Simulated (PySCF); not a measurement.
Gas-phase reaction: 2 BF + Cl₂ → 2 BClF

Energies from PySCF, thermal terms from the rigid-rotor harmonic-oscillator model, ideal gas at 1 bar. Table values come from the NASA 1993 polynomials. After a fit of one offset per element over all species, the range-separated, M06-2X, PBE0/def2-QZVP and CCSD(T)/def2-TZVPP enthalpies, where run, lie to one side of the table for BClF (+50 kJ/mol): a fault of the table's entry, another state or a shared error of the levels is possible; this was not checked at source. † marks an energy on the PBE0/def2-TZVP geometry and frequencies; other levels use their own. Open shells (unrestricted): BClF (multiplicity 2); the rest are closed-shell singlets. B3LYP is the form with VWN-RPA correlation. The harmonic model lacks anharmonicity and excited electronic states, which grow with temperature; levels with a mode under 35 cm⁻¹ are left out. The table's entry may be an old estimate for BF, BClF (not checked at source).

log10 K (1 bar standard state):

| T (K) | table | B3LYP/def2-TZVP† | M06-2X/def2-TZVP† | PBE/def2-SVP |
|---|---|---|---|---|
| 500 | 36.4 | 29.8 | 30.8 | 37.4 |
| 1200 | 12.2 | 9.5 | 9.9 | 12.6 |
| 1400 | 9.7 | 7.4 | 7.8 | 10.1 |
| 1800 | 6.5 | 4.7 | 5.0 | 6.7 |
| 2500 | 3.3 | 2.0 | 2.2 | 3.5 |
Ten kJ in ΔG° is worth 1.04 decades in K at 500 K and 0.21 at 2500 K.
